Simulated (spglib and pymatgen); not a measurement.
An unreduced description of a crystal follows.

```yaml
crystal:
  lattice:
    - [3.45597, 6.91193, 3.45597]
    - [6.91193, 6.91193, 6.91193]
    - [0.00000, -3.45597, -3.45597]
  atoms:
    - { symbol: Ni, position: [0.28776, 0.74595, 0.99283] }
    - { symbol: Ni, position: [0.78776, 0.24595, 0.49283] }
    - { symbol: Ni, position: [0.78776, 0.74595, 0.99283] }
    - { symbol: Ni, position: [0.28776, 0.74595, 0.49283] }
    - { symbol: Zr, position: [0.28776, 0.12095, 0.49283] }
    - { symbol: Zr, position: [0.28776, 0.37095, 0.49283] }
```

Find the space group, the conventional cell and the occupied Wyckoff positions.

Cubic, point group m-3m, Pearson symbol cF24, cubic Laves (MgCu2 type) structure; the primitive cell holds 6 atoms. Sites, in one of the equivalent choices of origin:

Space group Fd-3m, origin choice 1 (No. 227); a = 6.9119 Å, b = 6.9119 Å, c = 6.9119 Å, α = 90.00°, β = 90.00°, γ = 90.00°

```
atom  site  symmetry       x       y       z
----  ----  --------  ------  ------  ------
Zr      8b      -43m  0.5000  0.5000  0.5000
Ni     16c      .-3m  0.1250  0.1250  0.1250
```

Coordinates from mp-2250 of the Materials Project (computed, not measured). By spglib and pymatgen, symprec 0.01 Å.
